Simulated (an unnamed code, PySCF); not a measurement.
Species: C2H3O2, charge 1, multiplicity 1. It need not be the lowest isomer of its formula. 
Coordinates optimised at B3LYP-D3(BJ)/def2-TZVP (unnamed code):
```
C
O 1 1.2502
H 2 0.9852 1 116.48
H 1 1.0918 2 115.97 3 -180.00
C 1 1.5198 4 119.31 2 -180.00
O 5 1.1931 1 116.68 4 0.00
H 5 1.1037 6 125.55 1 -180.00
```
Charge +1, spin multiplicity 1.

Total electronic energies in hartree. Cores are frozen in the correlated levels unless marked. No spin-orbit coupling. No relativistic terms. Basis-set limits of correlation are two-point, X^-3; Hartree-Fock from the larger set. [CCSD(T)-MP2]/basis is that difference in the basis named.

The Hartree-Fock reference is unstable (checked in the largest basis), which strains HF and MP2. 

| level | program | energy (Eh) |
|---|---|---|
| HF/6-31G | unnamed code | -226.74083 |
| RI-HF/cc-pVQZ | unnamed code | -226.97292 |
| PBE-D3(BJ)/def2-TZVPD | unnamed code + dftd3 | -227.94148 |
| PBE-D4/def2-TZVPD | unnamed code + dftd4 | -227.94053 |
| BLYP-D4/def2-TZVPD | unnamed code + dftd4 | -228.15507 |
| revPBE-D4/def2-TZVPD | unnamed code + dftd4 | -228.13968 |
| PBE0/6-31G* | unnamed code | -227.83683 |
| PBE0-D4/def2-TZVPD | unnamed code + dftd4 | -227.93643 |
| BHLYP/def2-TZVPD | unnamed code | -228.06532 |
| TPSSh-D4/def2-TZVPD | PySCF + dftd4 | -228.19701 |
| CAM-B3LYP-D3(BJ)/def2-TZVPD | unnamed code + dftd3 | -228.09914 |
| B2GP-PLYP-D3(BJ)/def2-TZVPD | unnamed code + dftd3 | -227.98300 |
| B2GP-PLYP-D4/def2-TZVPD | unnamed code + dftd4 | -227.98216 |
| SCS-MP2/cc-pVDZ | unnamed code | -227.48357 |
| RI-MP2/CBS(cc-pVTZ,cc-pVQZ)+[CCSD(T)-MP2]/cc-pVTZ | unnamed code | -227.8713 |

Totals of different functionals don't rank their quality; only differences between species are comparable.
